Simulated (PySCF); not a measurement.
Gas-phase reaction: GeH2 + 2 F2 → GeF4 + H2

Method: PySCF energies (xtb for GFN2) plus ideal-gas RRHO corrections (1 bar). † marks an energy on the PBE0/def2-TZVP geometry and frequencies; other levels use their own. MP2 and CCSD(T) freeze the core. All species are closed-shell singlets. Ge: all electrons, no relativistic terms. GeH2: computed as isolated molecules; such fragments, hydroxides, amides, oligomers or adducts are transient or little studied in the gas. MP2 isn't extrapolated to the basis-set limit; its ΔH°(298 K) is -1503.8 kJ in def2-SVP and -1547.4 kJ in def2-TZVPP. CCSD(T) isn't extrapolated to the basis-set limit; its ΔH°(298 K) is -1408.6 kJ in def2-SVP and -1459.6 kJ in def2-TZVPP. The harmonic model lacks anharmonicity and excited electronic states, which grow with temperature; levels with a mode under 35 cm⁻¹ are left out.

```
level                ΔE electronic, kJ  ΔH°(298 K), kJ  ΔS°(298 K), J/K  ΔG°(1600 K), kJ
-------------------  -----------------  --------------  ---------------  ---------------
BLYP/def2-TZVP†                  -1351           -1342             -191            -1060
CCSD(T)/def2-TZVPP†              -1469           -1460             -191            -1177
GFN2-xTB                         -1100           -1091             -173             -837
M06-2X/def2-TZVP†                -1546           -1537             -191            -1254
MP2/def2-SVP†                    -1513           -1504             -191            -1222
MP2/def2-TZVPP†                  -1556           -1547             -191            -1265
PBE0/def2-TZVP                   -1435           -1426             -191            -1144
```
ΔH° is lowest at MP2/def2-TZVPP† and highest at GFN2-xTB. No reference value is set beside these.
